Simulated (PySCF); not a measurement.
Gas-phase reaction: C2F6 → 2 CF + 2 F2

Computed with PySCF and rigid-rotor harmonic-oscillator thermochemistry at 1 bar. † marks an energy on the PBE0/def2-TZVP geometry and frequencies. MP2 freezes the core. Open shells (unrestricted): CF (multiplicity 2); the rest are closed-shell singlets. Spin-orbit splitting is ignored; it lowers the true energy and changes the entropy of CF. MP2 isn't extrapolated to the basis-set limit.

BLYP/def2-TZVP† gives ΔH°(298 K) = 1694 kJ.

### Question
What do HF/def2-TZVP†, PBE0/def2-SVP†, MP2/def2-TZVPP† give?

### Answer
HF/def2-TZVP†: 1752 kJ; PBE0/def2-SVP†: 1944 kJ; MP2/def2-TZVPP†: 1916 kJ. For scale, ΔH°(298 K) is 1694 kJ at this level, 1850 kJ at ωB97M-V/def2-TZVP†, and runs from 1694 to 2059 kJ over the 19 levels computed.
